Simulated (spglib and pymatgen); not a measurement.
Simulated powder pattern, Fe Kα, λ = 1.93735 Å (kinematic, ideal powder, no thermal factors, no anomalous dispersion; the 14 strongest lines at most, above 1 %, up to 2θ = 90°):

| 2θ (°) | I/Imax (%) |
|---|---|
| 17.00 | 17 |
| 19.65 | 24 |
| 34.39 | 3.5 |
| 39.92 | 15 |
| 44.87 | 5.6 |
| 49.43 | 14 |
| 52.65 | 77 |
| 57.73 | 100 |
| 60.64 | 37 |
| 61.60 | 13 |
| 65.33 | 13 |
| 68.06 | 20 |
| 68.95 | 4.6 |
| 86.11 | 4.4 |

Problem. Pick the candidate that matches the pattern.
A. Ce2Si5Ni3, Ibam (No. 72), a = 9.5646 Å, b = 11.3502 Å, c = 5.7398 Å, α = β = γ = 90.00°
B. Sc4Si2Pt7, Pbam (No. 55), a = 6.5097 Å, b = 16.2809 Å, c = 3.9951 Å, α = β = γ = 90.00°
C. Lu2Si5Ni3, Ibam (No. 72), a = 9.6404 Å, b = 10.9272 Å, c = 5.5784 Å, α = β = γ = 90.00°
D. Sc6Si7Ni16, Fm-3m (No. 225), a = b = c = 11.3511 Å, α = β = γ = 90.00°

Solution. D, Sc6Si7Ni16, Fm-3m (No. 225), a = b = c = 11.3511 Å, α = β = γ = 90.00°

Other candidates: Sc4Si2Pt7, DFT-relaxed, Materials Project mp-1193821; Lu2Si5Ni3, DFT-relaxed, Materials Project mp-1105977; Ce2Si5Ni3, DFT-relaxed, Materials Project mp-1183797.

The structure is the DFT-relaxed one (GGA, GGA+U or r2SCAN) of Materials Project entry mp-5382. By spglib and pymatgen, symprec 0.01 Å.
